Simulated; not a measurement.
Molecule: CH2BBr2 (charge 0, doublet). It need not be the lowest isomer of its formula. 
Structure (B3LYP-D3(BJ)/def2-TZVP minimum search):
SMILES: [CH2]B(Br)Br
```xyz
6

B     -0.6592     0.0537    -0.0284
C     -2.1597     0.1758    -0.0930
Br     0.4489     1.6274    -0.0820
Br     0.1716    -1.6779     0.1087
H     -2.6566     1.1356    -0.1704
H     -2.8098    -0.6906    -0.0651
```
Charge 0, spin multiplicity 2.

Basis-set convergence of Hartree-Fock and CCSD(T) correlation energies (hartree) with the program. Cores are frozen in the correlated levels unless marked. Open shells are spin-unrestricted. Spin-orbit coupling is left out. Frozen are the shells of the preceding noble gas and the d and f shells that filled before the atom's block. Non-relativistic.

| basis | functions | E(HF) | E(corr, CCSD(T)) |
|---|---|---|---|
| aug-cc-pVDZ | 136 | -5208.54774 | -0.50123 |
| aug-cc-pVTZ | 256 | [?] | [?] |

Q: Some entries are withheld; supply them.

A: 
- aug-cc-pVTZ, E(HF): -5208.70965
- aug-cc-pVTZ, E(corr, CCSD(T)): -0.63836
